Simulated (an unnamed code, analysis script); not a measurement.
## Integrating the holding field of Mn3Si

For Mn3Si, rebuild E(M) from the holding fields alone, and find where a free run should settle.

Method: PBE, PAW set soft_2, in the unnamed code.

**1. Starting point**

The structure is cubic, space group Fm-3m (No. 225). The conventional cell has a = 5.722 Å, b = 5.722 Å, c = 5.722 Å, α = 90.00°, β = 90.00°, γ = 90.00°. Mn has 8 Mn at 2.48 Å and 6 Si at 2.86 Å nearest. Nearest to Mn lie 4 Si at 2.48 Å and 4 Mn at 2.48 Å. Nearest to Si lie 14 Mn at 2.48 to 2.86 Å. Farther neighbours are not listed.

The cell of this run holds 4 atoms, 3 of them with a starting moment; values «a cell» refer to the cell of the run in question.

**2. One of the runs**

File input.yaml:

```yaml
crystal:
  lattice:
    - [0.0, 2.861, 2.861]
    - [2.861, 0.0, 2.861]
    - [2.861, 2.861, 0.0]
  atoms:
    - { symbol: Mn, position: [0.5, 0.5, 0.5], spin: 0.1666 }
    - { symbol: Mn, position: [0.25, 0.25, 0.25], spin: 0.1667 }
    - { symbol: Mn, position: [0.75, 0.75, 0.75], spin: 0.1667 }
    - { symbol: Si, position: [0.0, 0.0, 0.0] }
magnetization:
  spin_polarized: true
  initial_magnetization: 0.5
  spin_locking: { lock_magnetization: hard }
kpoints:
  mp_grid: { grid: [12, 12, 12] }
hamiltonian:
  xc: pbe
scf:
  occupations: { method: fermi_dirac, width: 0.05 }
  max_iter: 120
  convergence: { dr2_threshold: 1.0e-08 }
basis:
  ecutwfc: 420.0
```

Launch:

```
$ dft run input.yaml --threads 1 --pin off --max-ram 2560MiB --backend cpu --events-out ev --progress --plain --runs-dir out
```

Numbers of over 12 decimals in the logs are rounded to 6 here.

What it wrote:

```text
Engine: dft, aarch64-unknown-linux-gnu
Pseudopotentials: kind: paw
Pseudopotential: Mn, paw, valence charge 15, recommended cutoff 420 eV (normal), Mn.paw
Pseudopotential: Si, paw, valence charge 4, recommended cutoff 420 eV (normal), Si.paw
Functional definition: PBE
  parameter kappa = 0.804
  parameter beta = 0.066725
  exchange = pbe_x(kappa = kappa, mu = beta*pi^2/3)
[...]
E_nonlocal   = 744.808908
  E_hartree    = 2427.924822
  E_xc         = -401.455108
  E_vxc        = -490.454004  (∫ρ·V_xc dr)
  E_paw        = -4410.637854  (= ΣΔE_a)
  E_vpaw       = -895.344401  (= ΣTr[D̂ρ^β])
  E_aug_tail   = -0.000021  (compensation charges beyond the density's cutoff)
  E_ewald      = -5918.267432
  E_smearing   = -0.042848  (= −TS)
  E_closure    = -0.000000  (closes the sum)
  Σ components = -12333.408314   (vs F -12333.408314, Δ=0.00e0)
[key lines of the parts left out:]
SCF converged after 14 iterations
Magnetization: 0.5000 μB (24.7500 up, 24.2500 down)
Free energy (F): -12333.408314 eV
Fermi energy:    17.621927 (↑ 17.290624, ↓ 17.953230) eV
```

It took 36 s on 1 thread of Arm Neoverse N1, shared host; peak memory 0.46 GiB.

**3. The table**

The runs differ in the fixed total moment M alone. Energies count from a run without spin. The field is B = (E_F↑ − E_F↓)/2μB.

| M (μB a cell) | E (meV a cell) | B (T) |
| --- | --- | --- |
| 0.5 | -410.55 | -5724 |
| 1 | -574.39 | -2317 |
| 1.5 | -517.17 | 2148 |
| 2 | ? | 1578 |
| 2.5 | -427.90 | 846 |
| 3 | -401.73 | 1787 |
| 3.5 | -311.49 | 3786 |
| 4 | -194.68 | 4199 |
| 4.5 | -72.25 | 4178 |

Wanted: E at M = 2 μB.

**4. The relation**

Moving δN electrons from the down to the up channel costs (E_F↑ − E_F↓) δN and raises M by 2 μB δN, so dE/dM = (E_F↑ − E_F↓)/2μB = B, and one tesla is 0.05788 meV per μB. Between neighbours the trapezoid rule gives ΔE ≈ ½ (B₁ + B₂) ΔM × 0.05788:

| from M | to M | ΔE by the rule (meV) | ΔE of the runs (meV) |
| --- | --- | --- | --- |
| 0.5 | 1 | -116.35 | -163.84 |
| 1 | 1.5 | -2.45 | 57.22 |
| 1.5 | 2 | 53.91 | ? |
| 2 | 2.5 | 35.08 | ? |
| 2.5 | 3 | 38.11 | 26.17 |
| 3 | 3.5 | 80.65 | 90.24 |
| 3.5 | 4 | 115.55 | 116.82 |
| 4 | 4.5 | 121.23 | 122.43 |

So E(2) ≈ -517.17 + ½ × (2148 + 1578) × 0.5 × 0.05788 = -463.3 meV.

**5. Where the field vanishes**

B changes sign from negative to positive between 1 and 1.5 μB, a minimum of E. Linear interpolation puts B = 0 at M = 1 + 2317 × 0.5 / 4465 = 1.26 μB.

**6. Summary of results**

| Item | Value |
| --- | --- |
| predicted energy | -463 meV |
| computed energy | -463 meV |
| moment at B = 0, by hand and by a free run | 1.26 and 1.01 μB |

In words: The rule predicts -463.3 meV, and the run gave -462.8 meV; the trapezoid rule takes B as linear between the points. A free run settled at 1.01 μB, against 1.26 μB by hand. From M = 0, with E = 0 and B = 0, the rule would give -83 meV at the first row against -411, so these runs don't join the state without spin smoothly. Among the visible rows the rule misses from 0.5 to 1 and 1 to 1.5 μB: there B bends sharply or the runs change branch. Only parallel starts were used; spin–orbit coupling and spin fluctuations are left out. Energies are free energies at a smearing of 0.05 eV, and with partly filled levels differences shift, at times strongly, as the smearing goes to zero.

[Logs and program files are shortened in this print: banners, set-up blocks, solver, clock and traceback lines can be left out without a mark of their own.]

[Logs are printed without paths, hosts, clocks, repeated set-up lines and the standing remarks that a program may print on its own settings, such as how far it seeks lower states.]

[Hosts, paths, dates, database ids (printed as entryN), source tags and the programs' standing remarks are cut or masked in the printed files.]
